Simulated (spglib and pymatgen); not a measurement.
NbPd3 in I4/mmm

Space group I4/mmm (No. 139); a = b = 3.9165 Å, c = 8.0361 Å, α = β = γ = 90.00°

```json
[
 {"atom": "Nb", "site": "2a", "symmetry": "4/mmm", "x": "0.0000", "y": "0.0000", "z": "0.0000"},
 {"atom": "Pd", "site": "2b", "symmetry": "4/mmm", "x": "0.0000", "y": "0.0000", "z": "0.5000"},
 {"atom": "Pd", "site": "4d", "symmetry": "-4m2", "x": "0.0000", "y": "0.5000", "z": "0.2500"}
]
```

The cell is strained by -3 % along [111]; perpendicular directions and fractional coordinates are kept.

Problem. Give the symmetry of the changed crystal and its independent sites.

Solution. Monoclinic, point group 2/m (order 4, from 16), Pearson symbol mS8. (No energy is implied.) Sites in one of the equivalent settings:

Space group C2/m (No. 12); a = 5.486 Å, b = 5.539 Å, c = 4.734 Å, α = γ = 90.00°, β = 123.77°

```tsv
atom	site	symmetry	x	y	z
Nb	2a	2/m	0.0000	0.0000	0.0000
Pd	2b	2/m	0.0000	0.5000	0.0000
Pd	4h	2	0.5000	0.2500	0.5000
```

Coordinates from mp-1135 of the Materials Project (computed, not measured). Worked out with spglib and pymatgen to 0.01 Å.
